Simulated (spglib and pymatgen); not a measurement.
Mn(NO3)2: one structure

Space group Pa-3 (No. 205); a = 7.647 Å, b = 7.647 Å, c = 7.647 Å, α = 90.00°, β = 90.00°, γ = 90.00°

```
atom  site  symmetry       x       y       z
----  ----  --------  ------  ------  ------
Mn      4a      .-3.  0.0000  0.0000  0.0000
N       8c       .3.  0.3256  0.3256  0.3256
O      24d         1  0.2139  0.3173  0.4458
```

Primitive lattice vectors (Å):
```
7.6469  0.0000  0.0000
0.0000  7.6469  0.0000
0.0000  0.0000  7.6469
```

Task: Compute the reciprocal basis b1, b2, b3 (a_i·b_j = 2π δ_ij).

Result: rows in 1/Å:
```
0.8217  0.0000  0.0000
0.0000  0.8217  0.0000
0.0000  0.0000  0.8217
```

Zone volume 0.5547 Å⁻³.

Task: Reduce the Γ-centred 5×5×5 Monkhorst–Pack mesh by symmetry and time reversal: how many points are left?

Result: 11 of 125.

Coordinates from mp-542070 of the Materials Project (computed, not measured). Analysis: spglib and pymatgen, 0.01 Å.
